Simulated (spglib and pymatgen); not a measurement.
**Er₂Fe₂Si₂C structure problem**

The cell below is in an arbitrary setting: basis, origin, orientation and order of atoms are not standard.

```
Er2Fe2Si2C
1.0
    5.21790    -1.93901     0.00000
   14.66153     0.00000    -5.12701
   10.43581     0.00000     0.00000
C Er Fe Si
1 2 2 2
Direct
  0.32626   0.80319   0.15948
  0.32626   0.62735   0.77720
  0.32626   0.97903   0.54176
  0.32626   0.11006   0.65084
  0.32626   0.49632   0.66812
  0.32626   0.19647   0.92712
  0.32626   0.40991   0.39184
```

### Question
Find the space group, the conventional cell and the occupied Wyckoff positions.

### Answer
Monoclinic, point group 2/m, Pearson symbol mS14; the primitive cell holds 7 atoms. Sites, in one of the equivalent choices of origin:

Space group C2/m (No. 12); a = 10.4358 Å, b = 3.8780 Å, c = 6.6440 Å, α = 90.00°, β = 129.50°, γ = 90.00°

| atom | site | symmetry | x | y | z |
|---|---|---|---|---|---|
| Er | 4i | m | 0.4419 | 0.0000 | 0.1758 |
| Fe | 4i | m | 0.2018 | 0.0000 | 0.3069 |
| Si | 4i | m | 0.1609 | 0.0000 | 0.6067 |
| C | 2a | 2/m | 0.0000 | 0.0000 | 0.0000 |

Coordinates from mp-1025354 of the Materials Project (computed, not measured). Analysis: spglib and pymatgen, 0.01 Å.
